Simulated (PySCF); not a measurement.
Gas-phase reaction: AlCl3 + Al2O + 4 H2 → 2 AlH3 + AlCl3.H2O

Computed with PySCF (xtb for GFN2) and rigid-rotor harmonic-oscillator thermochemistry at 1 bar. † marks an energy on the PBE0/def2-TZVP geometry and frequencies; other levels use their own. MP2 freezes the core. 6-31G* has spherical d functions here. All species are closed-shell singlets. B3LYP is the form with VWN-RPA correlation. Adducts (AlCl3.H2O) have no counterpoise correction, and HF, PBE, BLYP, B3LYP and PBE0 lack dispersion. AlH3, AlCl3.H2O: computed as isolated molecules; such fragments, hydroxides, amides, oligomers or adducts are transient or little studied in the gas. MP2 isn't extrapolated to the basis-set limit.

| level | ΔH°(298 K), kJ |
|---|---|
| B3LYP/6-31G* | 60 |
| B3LYP/def2-TZVP† | ? |
| GFN2-xTB | -277 |
| HF/6-31G* | -11 |
| M06-2X/def2-TZVP† | 86 |
| MP2/def2-SVP† | ? |
| MP2/def2-TZVPP† | ? |
| PBE/def2-SVP | 9 |
| PBE0/def2-QZVP† | 20 |
| PBE0/def2-TZVP | 25 |
| ωB97M-V/def2-TZVP† | ? |

Question: What belongs in the gaps?

Answer: 
- B3LYP/def2-TZVP†, ΔH°(298 K), kJ: 69
- MP2/def2-SVP†, ΔH°(298 K), kJ: 7
- MP2/def2-TZVPP†, ΔH°(298 K), kJ: 48
- ωB97M-V/def2-TZVP†, ΔH°(298 K), kJ: 49
